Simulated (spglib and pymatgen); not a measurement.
**Sr2FeClO3 in P4/nmm**

```cif
data_Cl2Fe2O6Sr4
_chemical_formula_sum 'Sr4 Fe2 Cl2 O6'
_space_group_name_H-M_alt 'P4/nmm :1'
_space_group_IT_number 129
_space_group_name_Hall 'P 4ab 2ab -1ab'
_cell_length_a 3.97446
_cell_length_b 3.97446
_cell_length_c 14.46140
_cell_angle_alpha 90.000
_cell_angle_beta 90.000
_cell_angle_gamma 90.000
loop_
_space_group_symop_operation_xyz
  'x, y, z'
  '-y+1/2, x+1/2, z'
  '-x, -y, z'
  'y+1/2, -x+1/2, z'
  'x+1/2, -y+1/2, -z'
  '-y, -x, -z'
  '-x+1/2, y+1/2, -z'
  'y, x, -z'
  '-x+1/2, -y+1/2, -z'
  'y, -x, -z'
  'x+1/2, y+1/2, -z'
  '-y, x, -z'
  '-x, y, z'
  'y+1/2, x+1/2, z'
  'x, -y, z'
  '-y+1/2, -x+1/2, z'
loop_
_atom_site_label
_atom_site_type_symbol
_atom_site_symmetry_multiplicity
_atom_site_Wyckoff_symbol
_atom_site_fract_x
_atom_site_fract_y
_atom_site_fract_z
_atom_site_occupancy
Sr1 Sr 2 c 0.50000 0.00000 0.34400 1
Sr2 Sr 2 c 0.50000 0.00000 0.09570 1
Fe1 Fe 2 c 0.00000 0.50000 0.20760 1
Cl1 Cl 2 c 0.00000 0.50000 0.42430 1
O1 O 2 c 0.00000 0.50000 0.07480 1
O2 O 4 f 0.00000 0.00000 0.23090 1
```

Task: Decompose the zone-centre vibrations into irreducible representations and say which are IR or Raman active.

Result: Point group 4/mmm, 14 atoms in the primitive cell, 42 modes. Γ = 6A1g + B1g + 7Eg + 6A2u + B2u + 7Eu. Acoustic: A2u + Eu. IR active: 5A2u + 6Eu. Raman active: 6A1g + B1g + 7Eg. Silent: B2u. (Labels as in phonopy's character tables, standard setting.)

The structure is the DFT-relaxed one (GGA, GGA+U or r2SCAN) of Materials Project entry mp-630641. Analysis: spglib and pymatgen, 0.01 Å.
